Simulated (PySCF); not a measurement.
Vertical excitations of a molecule C4H7FO from TDA-PBE/def2-SVPD in PySCF, as energy in eV (oscillator strength): 6.10 (0.009), 6.65 (0.003), 7.14 (0.015), 7.24 (0.002), 7.27 (0.015), 7.31 (0.031), 7.44 (0.005), 7.69 (0.008), 7.77 (0.012), 7.84 (0.009). Lowest triplet (TDA): 5.88 eV. Coordinates come from a PBE0-D3(BJ)/def2-SVP optimisation. One conformer was computed; it need not be the lowest.

Q: Identify the compound among the candidates.
(A) C=C(F)CCO
(B) O[C@H]1C[C@@H](F)C1
(C) OCC/C=C\F
(D) C/C=C(\F)OC

A: B, O[C@H]1C[C@@H](F)C1
